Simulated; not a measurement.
## A single-molecule junction: benzophenone with tellurolate ends, between Cu (111) faces with adatoms

Wanted: the relaxed junction, T(E), conductance and thermopower.

Main program and level: unnamed code; DFT PBE, plane waves, PAW; relaxation of a junction, electrodes held but for their tips, in the first sound run; inputs show where later runs differ.

## 1. The starting structure

The cell holds 71 atoms: 47 Cu, 2 Te, 13 C, 1 O and 8 H. Cell: a = 7.700 Å, b = 7.700 Å, c = 25.649 Å, α = 90.0°, β = 90.0°, γ = 60.0°. Electrodes: Cu (111) 3x3 face with an adatom; the apex atoms were set 13.368 Å apart; the free molecule is O=C(c1ccc([TeH])cc1)c1ccc([TeH])cc1. Regions: lower lead, 28 atoms (28 Cu); bridge, 24 atoms (2 Te, 13 C, 1 O and 8 H); upper lead, 19 atoms (19 Cu). The structure is stacked along c, and the current runs across the ab planes.

## 2. Relaxation of the scattering region

The bridge and the electrodes' tips relax, while 45 atoms stay at the lead's spacing, so that the ends still repeat as a lead.

input.yaml

```yaml
crystal:
  lattice:
    - [7.7003928471, 0.0, 0.0]
    - [3.8501964236, 6.6687358247, 0.0]
    - [0.0, 0.0, 25.6488174352]
  atoms:
    - { symbol: Cu, position: [0.833333333, 0.833333333, 0.0] }
    - { symbol: Cu, position: [0.833333333, 0.166666667, 0.0] }
    - { symbol: Cu, position: [0.833333333, 0.5, 0.0] }
    - { symbol: Cu, position: [0.166666667, 0.833333333, 0.0] }
    - { symbol: Cu, position: [0.166666667, 0.166666667, 0.0] }
    - { symbol: Cu, position: [0.166666667, 0.5, 0.0] }
    - { symbol: Cu, position: [0.5, 0.833333333, 0.0] }
    - { symbol: Cu, position: [0.5, 0.166666667, 0.0] }
    - { symbol: Cu, position: [0.5, 0.5, 0.0] }
    - { symbol: Cu, position: [0.944444444, 0.944444444, 0.081710647] }
    - { symbol: Cu, position: [0.944444444, 0.277777778, 0.081710647] }
    - { symbol: Cu, position: [0.944444444, 0.611111111, 0.081710647] }
    - { symbol: Cu, position: [0.277777778, 0.944444444, 0.081710647] }
    - { symbol: Cu, position: [0.277777778, 0.277777778, 0.081710647] }
    - { symbol: Cu, position: [0.277777778, 0.611111111, 0.081710647] }
    - { symbol: Cu, position: [0.611111111, 0.944444444, 0.081710647] }
    - { symbol: Cu, position: [0.611111111, 0.277777778, 0.081710647] }
    - { symbol: Cu, position: [0.611111111, 0.611111111, 0.081710647] }
    - { symbol: Cu, position: [0.055555556, 0.055555556, 0.163421295] }
    - { symbol: Cu, position: [0.055555556, 0.388888889, 0.163421295] }
    - { symbol: Cu, position: [0.055555556, 0.722222222, 0.163421295] }
    - { symbol: Cu, position: [0.388888889, 0.055555556, 0.163421295] }
    - { symbol: Cu, position: [0.388888889, 0.388888889, 0.163421295] }
    - { symbol: Cu, position: [0.388888889, 0.722222222, 0.163421295] }
    - { symbol: Cu, position: [0.722222222, 0.055555556, 0.163421295] }
    - { symbol: Cu, position: [0.722222222, 0.388888889, 0.163421295] }
    - { symbol: Cu, position: [0.722222222, 0.722222222, 0.163421295] }
    - { symbol: Cu, position: [0.5, 0.5, 0.239412197] }
    - { symbol: Te, position: [0.522351346, 0.778283717, 0.291693989] }
    - { symbol: C, position: [0.43935657, 0.68644694, 0.360623439] }
    - { symbol: C, position: [0.237106115, 0.771685596, 0.374073786] }
    - { symbol: C, position: [0.181992112, 0.711001899, 0.419510391] }
    - { symbol: C, position: [0.329165953, 0.565250807, 0.452257593] }
    - { symbol: C, position: [0.532254018, 0.478514648, 0.438005085] }
    - { symbol: C, position: [0.586707174, 0.539594536, 0.392533769] }
    - { symbol: C, position: [0.268954172, 0.50000683, 0.499999799] }
    - { symbol: O, position: [0.105123148, 0.500008697, 0.499999477] }
    - { symbol: C, position: [0.394408566, 0.434759405, 0.547742233] }
    - { symbol: C, position: [0.392979935, 0.289010594, 0.580489126] }
    - { symbol: C, position: [0.508777701, 0.228322212, 0.62592569] }
    - { symbol: C, position: [0.625796348, 0.313553263, 0.639376176] }
    - { symbol: C, position: [0.626300864, 0.460403092, 0.607466097] }
    - { symbol: C, position: [0.510767153, 0.521488123, 0.561994924] }
    - { symbol: Te, position: [0.80062812, 0.221709555, 0.708305563] }
    - { symbol: H, position: [0.122555914, 0.884832923, 0.349331838] }
    - { symbol: H, position: [0.024497672, 0.779125084, 0.429317368] }
    - { symbol: H, position: [0.648657557, 0.362011503, 0.461656988] }
    - { symbol: H, position: [0.743370512, 0.472045028, 0.382001476] }
    - { symbol: H, position: [0.303604427, 0.220892355, 0.570681915] }
    - { symbol: H, position: [0.507369714, 0.115176934, 0.650667451] }
    - { symbol: H, position: [0.71542004, 0.527946603, 0.617998515] }
    - { symbol: H, position: [0.510672896, 0.637988808, 0.538343127] }
    - { symbol: Cu, position: [0.5, 0.5, 0.760587803] }
    - { symbol: Cu, position: [0.277777778, 0.277777778, 0.836578705] }
    - { symbol: Cu, position: [0.277777778, 0.611111111, 0.836578705] }
    - { symbol: Cu, position: [0.277777778, 0.944444444, 0.836578705] }
    - { symbol: Cu, position: [0.611111111, 0.277777778, 0.836578705] }
    - { symbol: Cu, position: [0.611111111, 0.611111111, 0.836578705] }
    - { symbol: Cu, position: [0.611111111, 0.944444444, 0.836578705] }
    - { symbol: Cu, position: [0.944444444, 0.277777778, 0.836578705] }
    - { symbol: Cu, position: [0.944444444, 0.611111111, 0.836578705] }
    - { symbol: Cu, position: [0.944444444, 0.944444444, 0.836578705] }
    - { symbol: Cu, position: [0.388888889, 0.388888889, 0.918289353] }
    - { symbol: Cu, position: [0.388888889, 0.722222222, 0.918289353] }
    - { symbol: Cu, position: [0.388888889, 0.055555556, 0.918289353] }
    - { symbol: Cu, position: [0.722222222, 0.388888889, 0.918289353] }
    - { symbol: Cu, position: [0.722222222, 0.722222222, 0.918289353] }
    - { symbol: Cu, position: [0.722222222, 0.055555556, 0.918289353] }
    - { symbol: Cu, position: [0.055555556, 0.388888889, 0.918289353] }
    - { symbol: Cu, position: [0.055555556, 0.722222222, 0.918289353] }
    - { symbol: Cu, position: [0.055555556, 0.055555556, 0.918289353] }
kpoints:
  mp_grid: { grid: [2, 2, 1] }
scf:
  occupations: { method: fermi_dirac, width: 0.1 }
hamiltonian:
  xc: pbe
relax:
  constraints:
    - { sites: [0, 1, 2, 3, 4, 5, 6, 7, 8, 9, 10, 11, 12, 13, 14, 15, 16, 17, 18, 19, 20, 21, 22, 23, 24, 25, 26, 53, 54, 55, 56, 57, 58, 59, 60, 61, 62, 63, 64, 65, 66, 67, 68, 69, 70] }
  f_tol: 0.05
  max_steps: 35
```

Started as:

```bash
dft run input.yaml --threads 8 --pin off --max-ram 16384MiB --backend cpu --events-out ev --progress --plain --runs-dir out
```

Numbers of over 12 decimals in the logs are rounded to 6 here.

What it wrote:

```text
Warning: at least one further symmetry operation maps every atom of the structure, as the run holds it, onto an atom to within 2.36e-5 (fractional), and is not used: no operation is sought that the atoms, as the run holds them, miss by more than 2.00e-5, twice crystal.symmetry.tolerance (1.0e-5). The run uses 1 unitary operations. The run imposes no operation that its atoms and lattice do not hold. Figures that only  [...]
Engine: dft, aarch64-unknown-linux-gnu
Pseudopotentials: kind: paw
Pseudopotential: Cu, paw, valence charge 19, recommended cutoff 420 eV (normal), Cu.paw
Pseudopotential: Te, paw, valence charge 16, recommended cutoff 420 eV (normal), Te.paw
Pseudopotential: C, paw, valence charge 4, recommended cutoff 420 eV (normal), C.paw
Pseudopotential: O, paw, valence charge 6, recommended cutoff 420 eV (normal), O.paw
Pseudopotential: H, paw, valence charge 1, recommended cutoff 420 eV (normal), H.paw
Functional definition: PBE
  parameter kappa = 0.804
  parameter beta = 0.066725
  exchange = pbe_x(kappa = kappa, mu = beta*pi^2/3)
  correlation = pbe_c(beta = beta)
Crystal: 71 atoms, lattice volume = 1317.115 Å³
Basis set: ecut = 420 eV, 25699 PW (Γ), exchange–correlation on 108×108×360 points (8 copies of the dense FFT grid, shifted against one another)
Bands: 595, of which v1, the nominal top of the filled ones, is band 496 counted from 1 (495 counted from 0)
Symmetry: 1 space group operations
Space group: P1 (ITA 1), of the structure as read, at distance tolerance 1.1e-4 Å
k-points: 4
Non-local potential: Cu, projectors of the file, l = 0: 3, l = 1: 2, l = 2: 3, l = 3: 1
Non-local potential: Te, projectors of the file, l = 0: 2, l = 1: 2, l = 2: 2, l = 3: 2
Non-local potential: C, projectors of the file, l = 0: 2, l = 1: 2, l = 2: 1
Non-local potential: O, projectors of the file, l = 0: 2, l = 1: 2, l = 2: 1
Non-local potential: H, projectors of the file, l = 0: 2, l = 1: 1
PAW form: soft (Blöchl's): semilocal exchange-correlation on the pseudo side does not see the compensation charge
PAW one-centre angular grid: Cu, 590 points (default); XC on 64 Gauss nodes
PAW one-centre angular grid: Te, 590 points (default); XC on 64 Gauss nodes
PAW one-centre angular grid: C, 110 points (default); XC on 64 Gauss nodes
PAW one-centre angular grid: O, 110 points (default); XC on 64 Gauss nodes
PAW one-centre angular grid: H, 110 points (default); XC on 64 Gauss nodes
Initial density: superposition of atomic densities (neutral atoms: chi_scale 0, normalization atom), corrected by the library's trained network
Initial wavefunctions: pseudopotential atomic-orbital guess
Functional: x = pbe(κ = 0.804, μ = 0.219515), c = pbe(β = 0.066725)
SCF iter   1: F=—  HF=-329286.581967 eV  |F-HF|=—  |Δ(HF+E_count)|=         —  Δρ=5.24e-3  dr2=9.38e-1  ethr=1.77e-3  ⟨swp⟩=6.0  Hψ=8998  notcnv=0  defer=124
preconditioner: auto → LDOS  [metal: Δε(μ)=0.053 eV  Ē_g=8.632 eV  σ=0.100 eV  W_gap=0.13  n_scr=410 (ndim 8)  ℏωp=25.0 eV  f_vac=0.390  D(μ)=24.32/eV (n_scr^D=134)  β→1.0]
SCF iter   2: F=—  HF=-329286.696156 eV  |F-HF|=—  |Δ(HF+E_count)|=   1.14e-1  Δρ=8.72e-3  dr2=1.08e0  ethr=9.47e-5  ⟨swp⟩=3.0  Hψ=5088  notcnv=0  defer=271
SCF iter   3: F=—  HF=-329286.532098 eV  |F-HF|=—  |Δ(HF+E_count)|=   1.64e-1  Δρ=4.08e-3  dr2=1.66e-1  ethr=9.47e-5  ⟨swp⟩=3.0  Hψ=4497  notcnv=0  defer=271
SCF iter   4: F=—  HF=-329286.506648 eV  |F-HF|=—  |Δ(HF+E_count)|=   2.54e-2  Δρ=2.01e-3  dr2=4.55e-2  ethr=1.67e-5  ⟨swp⟩=2.0  Hψ=3921  notcnv=0  defer=269
SCF iter   5: F=—  HF=-329286.497424 eV  |F-HF|=—  |Δ(HF+E_count)|=   9.22e-3  Δρ=2.74e-4  dr2=2.23e-3  ethr=4.59e-6  ⟨swp⟩=3.0  Hψ=4008  notcnv=0  defer=269
SCF iter   6: F=—  HF=-329286.497556 eV  |F-HF|=—  |Δ(HF+E_count)|=   1.32e-4  Δρ=1.52e-4  dr2=4.27e-4  ethr=2.25e-7  ⟨swp⟩=2.0  Hψ=3317  notcnv=0  defer=269
SCF iter   7: F=-329286.497648 eV  HF=-329286.497647 eV  |F-HF|=9.84e-7  |Δ(HF+E_count)|=   9.11e-5  Δρ=4.76e-5  dr2=3.93e-5  ethr=6.31e-9  ⟨swp⟩=3.5  Hψ=9374  notcnv=0
SCF 1 converged in 7 iterations: F = -329286.497648 eV  dr2 = 3.93e-5
  greatest PAW one-centre occupation: 1.000 electrons in one spin orbital (limit 2), on the Cu atom at site 27 (counted from 0), in its partial waves of l = 0
relax step   1: F+E_penalty+E_count = -329286.49764785 eV  Δ(F+E_penalty+E_count) = +0.000e0 eV  max|allowed force component| = 2.348e0 eV/Å  Δτ_max = 0.0000 Å  (7 SCF iters, dr2 threshold 6.25e-5 eV, accepted)
Initial density: handed on by an earlier stage of this run
Initial wavefunctions: those handed on with the density
iter 1 solved again at ethr=6.08e-5 eV; its pass at ethr=3.10e-3 eV (dr2=6.02e-1 eV) is discarded
SCF iter   1: F=—  HF=-329286.805127 eV  |F-HF|=—  |Δ(HF+E_count)|=         —  Δρ=8.46e-3  dr2=5.46e-1  ethr=6.08e-5  ⟨swp⟩=2.0  Hψ=7881  notcnv=0  defer=291
preconditioner: auto → LDOS  [metal: Δε(μ)=0.057 eV  Ē_g=8.674 eV  σ=0.100 eV  W_gap=0.14  n_scr=410 (ndim 8)  ℏωp=25.0 eV  f_vac=0.391  D(μ)=26.18/eV (n_scr^D=140)  β→1.0]
SCF iter   2: F=—  HF=-329286.777227 eV  |F-HF|=—  |Δ(HF+E_count)|=   2.79e-2  Δρ=3.88e-3  dr2=1.88e-1  ethr=5.51e-5  ⟨swp⟩=3.0  Hψ=4827  notcnv=0  defer=291
SCF iter   3: F=—  HF=-329286.732356 eV  |F-HF|=—  |Δ(HF+E_count)|=   4.49e-2  Δρ=3.43e-3  dr2=1.11e-1  ethr=1.89e-5  ⟨swp⟩=3.0  Hψ=4601  notcnv=0  defer=291
SCF iter   4: F=—  HF=-329286.714304 eV  |F-HF|=—  |Δ(HF+E_count)|=   1.81e-2  Δρ=6.31e-4  dr2=6.42e-3  ethr=1.12e-5  ⟨swp⟩=2.0  Hψ=3883  notcnv=0  defer=291
SCF iter   5: F=—  HF=-329286.712423 eV  |F-HF|=—  |Δ(HF+E_count)|=   1.88e-3  Δρ=3.39e-4  dr2=1.07e-3  ethr=6.48e-7  ⟨swp⟩=2.0  Hψ=3958  notcnv=0  defer=290
SCF iter   6: F=—  HF=-329286.712245 eV  |F-HF|=—  |Δ(HF+E_count)|=   1.78e-4  Δρ=7.43e-5  dr2=9.52e-5  ethr=1.08e-7  ⟨swp⟩=2.0  Hψ=3905  notcnv=0  defer=290
SCF iter   7: F=-329286.712261 eV  HF=-329286.712267 eV  |F-HF|=5.55e-6  |Δ(HF+E_count)|=   2.12e-5  Δρ=4.02e-5  dr2=1.42e-5  ethr=9.61e-9  ⟨swp⟩=4.0  Hψ=7061  notcnv=0
SCF 2 converged in 7 iterations: F = -329286.712261 eV  dr2 = 1.42e-5
relax step   2: F+E_penalty+E_count = -329286.71226113 eV  Δ(F+E_penalty+E_count) = -2.146e-1 eV  max|allowed force component| = 1.015e0 eV/Å  Δτ_max = 0.1924 Å  (7 SCF iters, dr2 threshold 1.00e-4 eV, accepted)
SCF iter   1: F=—  HF=-329286.755466 eV  |F-HF|=—  |Δ(HF+E_count)|=         —  Δρ=3.52e-3  dr2=7.25e-2  ethr=7.38e-5  ⟨swp⟩=4.2  Hψ=5803  notcnv=0  defer=292
preconditioner: auto → LDOS  [metal: Δε(μ)=0.067 eV  Ē_g=8.675 eV  σ=0.100 eV  W_gap=0.16  n_scr=410 (ndim 8)  ℏωp=25.0 eV  f_vac=0.391  D(μ)=26.20/eV (n_scr^D=140)  β→1.0]
[...]
--- Forces (eV/Å), atoms counted from 1 ---
  atom   1  Cu    -0.00861307     0.01242460     0.01871963
  atom   2  Cu     0.01717927    -0.00716095     0.01983242
  atom   3  Cu    -0.00999696    -0.00000027    -0.00000073
  atom   4  Cu    -0.00940122     0.01600263    -0.02650802
  atom   5  Cu    -0.00861382    -0.01242502    -0.01872142
  atom   6  Cu     0.01272129    -0.00000033    -0.00000022
  atom   7  Cu     0.01717853     0.00716096    -0.01983438
  atom   8  Cu    -0.00940203    -0.01600246     0.02650492
  atom   9  Cu     0.00793369     0.00000019    -0.00000281
  atom  10  Cu    -0.01461752     0.00264376    -0.00345492
  atom  11  Cu    -0.01719559     0.02014333    -0.00509473
  atom  12  Cu    -0.00505675    -0.00998466    -0.02712361
  atom  13  Cu     0.01617764    -0.04537435    -0.00340041
  atom  14  Cu     0.00875681     0.00982688    -0.04657731
  atom  15  Cu     0.01556712     0.00288550    -0.12352123
  atom  16  Cu    -0.00866813    -0.00547690     0.00726428
  atom  17  Cu     0.00435251     0.00295347    -0.17880784
  atom  18  Cu    -0.00802517     0.01146991    -0.10785580
  atom  19  Cu    -0.00447692     0.03205932    -0.06809679
  atom  20  Cu     0.01805199    -0.00055374    -0.12911953
  atom  21  Cu    -0.02561723    -0.02179537    -0.04104317
  atom  22  Cu    -0.00747770     0.05228448    -0.02879932
  atom  23  Cu    -0.15603555    -0.19460979    -0.08099418
  atom  24  Cu    -0.08746008     0.20981038     0.00622151
  atom  25  Cu     0.00193273     0.11348908     0.05113035
  atom  26  Cu     0.14295441    -0.24184506    -0.14929160
  atom  27  Cu     0.12100382     0.00710788    -0.01748664
  atom  28  Cu     0.00352666     0.00280409     0.00120075
  atom  29  Te     0.00130448    -0.00224783     0.00210470
  atom  30  C     -0.00230680    -0.00181857    -0.00610988
  atom  31  C      0.00100285     0.00193208    -0.00142898
  atom  32  C     -0.00051133    -0.00384861     0.00194966
  atom  33  C     -0.00496642     0.00155153     0.00367731
  atom  34  C     -0.00282950    -0.00829281    -0.00111779
  atom  35  C      0.01702418     0.01130298     0.00720868
  atom  36  C     -0.00900430    -0.00002103    -0.00000532
  atom  37  O      0.00041393     0.00000531     0.00000178
  atom  38  C     -0.00496091    -0.00153816    -0.00367362
  atom  39  C     -0.00051383     0.00385514    -0.00195213
  atom  40  C      0.00099653    -0.00193030     0.00142337
[...]
atom  60  Cu     0.12099094    -0.00710921     0.01749006
  atom  61  Cu     0.01805058     0.00055431     0.12911411
  atom  62  Cu    -0.00747480    -0.05227948     0.02880903
  atom  63  Cu     0.01556248    -0.00288428     0.12352623
  atom  64  Cu     0.00435372    -0.00294968     0.17880834
  atom  65  Cu    -0.01461850    -0.00264545     0.00345740
  atom  66  Cu    -0.00802262    -0.01146840     0.10785720
  atom  67  Cu    -0.01719579    -0.02014328     0.00509912
  atom  68  Cu     0.01617581     0.04537321     0.00339933
  atom  69  Cu    -0.00505400     0.00998625     0.02712434
  atom  70  Cu     0.00875646    -0.00983075     0.04657927
  atom  71  Cu    -0.00866468     0.00547640    -0.00726069
  max |Σ_I F_I| component: 2.19e-4 eV/Å
--- Relaxed structure (7 steps of the walk, 7 accepted, 0 SCFs on fresh bases) ---
  F+E_penalty+E_count = -329286.76313997 eV   max|allowed force component| = 1.702e-2 eV/Å
  atoms:
    - { symbol: Cu, position: [0.833333, 0.833333333, 0.0] }
    - { symbol: Cu, position: [0.833333, 0.166666667, 0.0] }
    - { symbol: Cu, position: [0.833333, 0.5, 0.0] }
    - { symbol: Cu, position: [0.166667, 0.833333333, 0.0] }
    - { symbol: Cu, position: [0.166667, 0.166666667, 0.0] }
    - { symbol: Cu, position: [0.166667, 0.5, 0.0] }
    - { symbol: Cu, position: [0.500000, 0.833333333, 0.0] }
    - { symbol: Cu, position: [0.500000, 0.166666667, 0.0] }
    - { symbol: Cu, position: [0.500000, 0.5, 0.0] }
    - { symbol: Cu, position: [0.944444, 0.944444444, 0.081710647] }
    - { symbol: Cu, position: [0.944444, 0.277777778, 0.081710647] }
    - { symbol: Cu, position: [0.944444, 0.611111111, 0.081710647] }
    - { symbol: Cu, position: [0.277778, 0.944444444, 0.081710647] }
    - { symbol: Cu, position: [0.277778, 0.277777778, 0.081710647] }
    - { symbol: Cu, position: [0.277778, 0.611111111, 0.081710647] }
    - { symbol: Cu, position: [0.611111, 0.944444444, 0.081710647] }
    - { symbol: Cu, position: [0.611111, 0.277777778, 0.081710647] }
    - { symbol: Cu, position: [0.611111, 0.611111111, 0.081710647] }
    - { symbol: Cu, position: [0.055556, 0.055555556, 0.163421295] }
    - { symbol: Cu, position: [0.055556, 0.388888889, 0.163421295] }
    - { symbol: Cu, position: [0.055556, 0.722222222, 0.163421295] }
    - { symbol: Cu, position: [0.388889, 0.055555556, 0.163421295] }
    - { symbol: Cu, position: [0.388889, 0.388888889, 0.163421295] }
    - { symbol: Cu, position: [0.388889, 0.722222222, 0.163421295] }
    - { symbol: Cu, position: [0.722222, 0.055555556, 0.163421295] }
    - { symbol: Cu, position: [0.722222, 0.388888889, 0.163421295] }
    - { symbol: Cu, position: [0.722222222, 0.722222222, 0.163421295] }
    - { symbol: Cu, position: [0.502237, 0.498489, 0.237795] }
    - { symbol: Te, position: [0.482511, 0.790970, 0.283257] }
    - { symbol: C, position: [0.415610, 0.699158, 0.357166] }
    - { symbol: C, position: [0.216366, 0.770473, 0.372588] }
    - { symbol: C, position: [0.176162, 0.706936, 0.419502] }
    - { symbol: C, position: [0.332152, 0.574041, 0.452557] }
    - { symbol: C, position: [0.530977, 0.506157, 0.437177] }
    - { symbol: C, position: [0.572619, 0.566703, 0.389692] }
    - { symbol: C, position: [0.274846, 0.500007, 0.499998] }
    - { symbol: O, position: [0.114755, 0.500009, 0.499999] }
    - { symbol: C, position: [0.406186, 0.425970, 0.547440] }
    - { symbol: C, position: [0.383088, 0.293078, 0.580495] }
    - { symbol: C, position: [0.486830, 0.229539, 0.627409] }
    - { symbol: C, position: [0.614763, 0.300850, 0.642831] }
    - { symbol: C, position: [0.639321, 0.433301, 0.610305] }
    - { symbol: C, position: [0.537132, 0.493849, 0.562819] }
    - { symbol: Te, position: [0.773475, 0.209036, 0.716740] }
    - { symbol: H, position: [0.092874, 0.874060, 0.347733] }
    - { symbol: H, position: [0.021980, 0.757771, 0.431248] }
    - { symbol: H, position: [0.655463, 0.400607, 0.461485] }
    - { symbol: H, position: [0.728208, 0.509683, 0.378220] }
    - { symbol: H, position: [0.279738, 0.242247, 0.568749] }
    - { symbol: H, position: [0.466922, 0.125955, 0.652265] }
    - { symbol: H, position: [0.737892, 0.490318, 0.621776] }
    - { symbol: H, position: [0.556071, 0.599398, 0.538511] }
    - { symbol: Cu, position: [0.500726, 0.501511, 0.762205] }
    - { symbol: Cu, position: [0.277778, 0.277777778, 0.836578705] }
    - { symbol: Cu, position: [0.277778, 0.611111111, 0.836578705] }
    - { symbol: Cu, position: [0.277778, 0.944444444, 0.836578705] }
    - { symbol: Cu, position: [0.611111, 0.277777778, 0.836578705] }
    - { symbol: Cu, position: [0.611111, 0.611111111, 0.836578705] }
    - { symbol: Cu, position: [0.611111, 0.944444444, 0.836578705] }
    - { symbol: Cu, position: [0.944444, 0.277777778, 0.836578705] }
    - { symbol: Cu, position: [0.944444, 0.611111111, 0.836578705] }
    - { symbol: Cu, position: [0.944444, 0.944444444, 0.836578705] }
    - { symbol: Cu, position: [0.388889, 0.388888889, 0.918289353] }
    - { symbol: Cu, position: [0.388889, 0.722222222, 0.918289353] }
    - { symbol: Cu, position: [0.388889, 0.055555556, 0.918289353] }
    - { symbol: Cu, position: [0.722222, 0.388888889, 0.918289353] }
    - { symbol: Cu, position: [0.722222222, 0.722222222, 0.918289353] }
    - { symbol: Cu, position: [0.722222, 0.055555556, 0.918289353] }
    - { symbol: Cu, position: [0.055556, 0.388888889, 0.918289353] }
    - { symbol: Cu, position: [0.055556, 0.722222222, 0.918289353] }
    - { symbol: Cu, position: [0.055556, 0.055555556, 0.918289353] }
[key lines of the parts left out:]
SCF converged after 7 iterations
Free energy (F): -329286.763140 eV
Fermi energy:    6.207442 eV
```

Wall time 3.9 min (8 threads of Arm Neoverse V2, shared host); peak memory 11 GiB.

This run has no spin polarisation although its electron count is odd.

Step by step:

```csv
step,energy less that of the first step (eV),largest force component (eV/Å)
1,0.0000,2.3480
2,-0.2146,1.0148
3,-0.2427,0.3200
4,-0.2557,0.2458
5,-0.2619,0.2692
6,-0.2651,0.0841
7,-0.2655,0.0170
```

The atoms that moved most (Å):

```csv
atom,dx,dy,dz,length
Te29,-0.258,0.085,-0.216,0.347
Te44,-0.258,-0.085,0.216,0.347
H47,0.201,0.257,-0.004,0.327
H52,0.201,-0.257,0.004,0.327
H45,-0.270,-0.072,-0.041,0.282
H50,-0.270,0.072,0.041,0.282
H48,0.028,0.251,-0.097,0.271
H51,0.028,-0.251,0.097,0.270
```

This step gave:

```
energy at zero smearing : -329286.3366 eV
```

The largest force component on a free atom ends at 0.017 eV/Å, under the limit of 0.05. The apex atoms end 13.45 Å apart, and their nearest bridge atoms lie at 2.47 Å (Cu–Te) and 2.47 Å (Cu–Te).

(Continued in part 2 of 3.)

[Logs are printed without paths, hosts, clocks, repeated set-up lines and the standing remarks that a program may print on its own settings, such as how far it seeks lower states.]

[Hosts, paths, dates, database ids (printed as entryN), source tags and the programs' standing remarks are cut or masked in the printed files.]
